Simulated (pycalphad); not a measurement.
**Effect of Al content in Li-Al**

Source of the numbers: pycalphad with the COST 507 light-alloy database (1999); pressure 1 atm. The database dates from 1999; later assessments differ in places, in temperatures and in the compounds included. Amounts are mole fractions of atoms.

One of these alloys has its liquidus at 574 K, its solidus at 448 K, and holds LIQUID 1.00 at 640 K. Which?
A) Li-57.1Al (wt.%)
B) Li-20.95Al (wt.%)
C) Li-36.23Al (wt.%)
D) Li-47.91Al (wt.%)

B, Li-20.95Al (wt.%). The others: Li-36.23Al (wt.%), liquidus 669, solidus 448; Li-47.91Al (wt.%), liquidus 755, solidus 448; Li-57.1Al (wt.%), liquidus 832, solidus 448
